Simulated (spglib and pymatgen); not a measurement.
# Al$_{3}$Ir: a form to analyse

```
CELL_PARAMETERS angstrom
      4.27013     0.00000     0.00000
     -2.13506     3.69804     0.00000
      0.00000     0.00000     7.74078
ATOMIC_POSITIONS crystal
  Al 0.00000 0.00000 0.25000
  Al 0.00000 0.00000 0.75000
  Al 0.33333 0.66667 0.57989
  Al 0.66667 0.33333 0.42011
  Al 0.66667 0.33333 0.07989
  Al 0.33333 0.66667 0.92011
  Ir 0.33333 0.66667 0.25000
  Ir 0.66667 0.33333 0.75000
```

Q: Give the reciprocal lattice vectors (with 2π) and the volume of the Brillouin zone.

A: rows in 1/Å:
```
1.4714  0.8495  0.0000
0.0000  1.6991  0.0000
0.0000  0.0000  0.8117
```

Zone volume 2.029 Å⁻³.

Q: Reduce the Γ-centred 9×9×5 Monkhorst–Pack mesh by symmetry and time reversal: how many points are left?

A: 36 of 405.

Coordinates from mp-2294 of the Materials Project (computed, not measured). Worked out with spglib and pymatgen to 0.01 Å.
